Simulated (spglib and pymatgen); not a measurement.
Space group I4/mmm (No. 139); a = b = 3.961 Å, c = 7.577 Å, α = β = γ = 90.00°

```tsv
atom	site	symmetry	x	y	z
Li	4d	-4m2	0.0000	0.5000	0.2500
Li	2b	4/mmm	0.0000	0.0000	0.5000
Pd	2a	4/mmm	0.0000	0.0000	0.0000
```

The cell is strained by -3 % along [001]; perpendicular directions and fractional coordinates are kept.

**Question.** What space group results, and how do the sites split?

**Answer.** Tetragonal, point group 4/mmm (order 16, from 16), Pearson symbol tI8. (No energy is implied.) Sites in one of the equivalent settings:

Space group I4/mmm (No. 139); a = 3.9615 Å, b = 3.9615 Å, c = 7.3497 Å, α = 90.00°, β = 90.00°, γ = 90.00°

```
atom  site  symmetry       x       y       z
----  ----  --------  ------  ------  ------
Li      4d      -4m2  0.0000  0.5000  0.2500
Li      2b     4/mmm  0.0000  0.0000  0.5000
Pd      2a     4/mmm  0.0000  0.0000  0.0000
```

The structure is the DFT-relaxed one (GGA, GGA+U or r2SCAN) of Materials Project entry mp-976281. Worked out with spglib and pymatgen to 0.01 Å.
